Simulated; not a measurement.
**CdO in F-43m**

Space group F-43m (No. 216); a = b = c = 5.1342 Å, α = β = γ = 90.00°

```
atom  site  symmetry       x       y       z
----  ----  --------  ------  ------  ------
O       4d      -43m  0.7500  0.7500  0.7500
Cd      4a      -43m  0.0000  0.0000  0.0000
```

Question: Decompose the zone-centre vibrations into irreducible representations and say which are IR or Raman active.

Answer: Point group -43m, 2 atoms in the primitive cell, 6 modes. Γ = 2T2. Acoustic: T2. IR active: T2. Raman active: T2. Silent: none. (Labels as in phonopy's character tables, standard setting.)

Cell and atoms are relaxed ones (PBE, not spin-polarised, no dispersion term). The cell is a decorated prototype, which may or may not be a known phase. By spglib and pymatgen, symprec 0.01 Å.
